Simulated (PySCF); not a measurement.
Sn(H)3(NMe2) (C₂H₉NSn), SMILES C[N](C)[SnH3].

Coordinates come from a B3LYP-D3(BJ)/def2-SVP optimisation. The structure was generated by enumeration; whether it is a known compound was not checked. The def2 effective core potentials stand for the cores of Sn; spin–orbit coupling is left out.

These are PBE/def2-TZVP (PySCF) values and carry that method's errors.

Isolated molecule, no solvent.

The total energy is -350.49262 hartree, the point group is Cs and the highest occupied level is -4.70 eV. The lowest empty level is -0.87 eV and the orbital gap is 3.83 eV. The dipole moment comes out as 0.27 D. The quadrupole, principal values (traceless, Buckingham form, about the centre of nuclear charge) comes out as -3.00, 1.40, 1.61 D·Å and the mean static polarisability comes out as 78.7 bohr³ (11.66 Å³). The polarisability, principal values comes out as 69.1, 76.2, 90.8 bohr³.
